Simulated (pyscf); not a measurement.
**Four-centre exchange: HO–GaH–OH + H₃C–SiH₂–SiH₃ → H₃C–GaH–OH + HO–SiH₂–SiH₃**

Gas phase, singlet surface, charge 0. Bonds broken: Ga1–O4, C2–Si10. Bonds formed: Ga1–C2, O4–Si10. Optimised with ωB97X-D3(BJ)/def2-SVP in PySCF.

Transition state (Å):

```xyz
17

Ga     0.5086     0.5753     0.8128
C     -1.2813     1.8505     0.7506
O      1.9382     1.6367     1.0245
O      0.1459     0.4991    -1.0521
H     -2.1727     1.6459     1.3579
H     -1.4344     2.7802     0.1802
H     -0.5133     2.2045     1.4811
H      2.4914     1.4338     1.7853
H      0.5331    -0.0644    -1.7347
Si    -1.7445     0.5882    -0.9328
Si    -2.2971    -1.5098    -0.0656
H      0.2368    -0.7120     1.6400
H     -3.0540     1.3333    -0.8289
H     -1.7320     0.4833    -2.4416
H     -1.1924    -2.5054    -0.2333
H     -3.4947    -2.0262    -0.7969
H     -2.6343    -1.4355     1.3887
```

One imaginary mode, 309i cm⁻¹; descent along it reached the two sides named, in the forms told below.

```
bond     change  reactant side (Å)  saddle  product side
-------  ------  -----------------  ------  ------------
Ga1–O4   breaks              1.792   1.901         2.132
C2–Si10  breaks              1.901   2.154           4.3
Ga1–C2    forms                3.0   2.199         1.960
O4–Si10   forms                3.0   1.896         1.693
```

Electronic energies relative to the separated reactants (kcal/mol):

```tsv
level	barrier	reaction energy	reverse barrier
ωB97X-D3(BJ)/def2-TZVP	15.8	-2.0	17.8
PBE/def2-TZVP	22.7	-1.4	24.1
r²SCAN/def2-TZVP	19.2	-1.6	20.8
B3LYP-D3(BJ)/def2-TZVP	22.5	-2.4	24.9
PBE0-D3(BJ)/def2-TZVP	18.1	-1.6	19.6
M06-2X/def2-TZVP	17.1	-1.8	19.0
ωB97M-D3(BJ)/def2-TZVP	19.9	-2.4	22.4
HF/def2-TZVP	37.8	-3.2	41.0
```

With ωB97M-D3(BJ)/def2-TZVP energies and thermal terms (ideal gas, 1 atm, RRHO with modes under 100 cm⁻¹ raised to 100, one conformer, R ln 2 for chiral ones without a mode under 150 cm⁻¹), in kcal/mol:

```json
[
 {"T (K)": "298", "ΔH‡": "20.7", "ΔG‡": "34.4", "ΔH": "-2.5", "ΔG": "-2.9"},
 {"T (K)": "600", "ΔH‡": "21.0", "ΔG‡": "48.2", "ΔH": "-2.5", "ΔG": "-3.4"},
 {"T (K)": "900", "ΔH‡": "21.5", "ΔG‡": "61.7", "ΔH": "-2.5", "ΔG": "-3.8"},
 {"T (K)": "1200", "ΔH‡": "22.1", "ΔG‡": "75.1", "ΔH": "-2.5", "ΔG": "-4.3"}
]
```

On the product side the descent ends in an adduct with a Ga–O contact (not fully relaxed), 15.4 kcal/mol under the separated species and 33.2 kcal/mol under the saddle at ωB97X-D3(BJ)/def2-TZVP. What is counted as broken (Ga–O) persists as a longer contact in the product adduct; parting that adduct is a step of its own. HO–SiH₂–SiH₃ lies 27.0 kcal/mol over its isomer H₃Si–O–SiH₃ (electronic energy, ωB97M-D3(BJ)/def2-TZVP). This is the saddle that the search found; another between the same sides may lie lower. Elements up to Kr have no core potential and no relativistic terms here.
